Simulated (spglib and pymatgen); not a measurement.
```
CELL_PARAMETERS angstrom
     -2.12687     2.12687     5.26010
      2.12687    -2.12687     5.26010
      2.12687     2.12687    -5.26010
ATOMIC_POSITIONS crystal
  La 0.00000 0.00000 0.00000
  Ga 0.61998 0.61998 0.00000
  Ga 0.38002 0.38002 0.00000
  Ga 0.75000 0.25000 0.50000
  Cu 0.25000 0.75000 0.50000
```

Problem. Give it as an XYZ file.

Solution. 
```xyz
5
Lattice="-2.1269 2.1269 5.2601 2.1269 -2.1269 5.2601 2.1269 2.1269 -5.2601" Properties=species:S:1:pos:R:3 pbc="T T T"
La     0.0000     0.0000     0.0000
Ga     0.0000     0.0000     6.5223
Ga     0.0000     0.0000     3.9979
Ga     0.0000     2.1269     2.6301
Cu     2.1269     0.0000     2.6301
```

Coordinates from mp-1222853 of the Materials Project (computed, not measured). (spglib and pymatgen; tolerance 0.01 Å.)
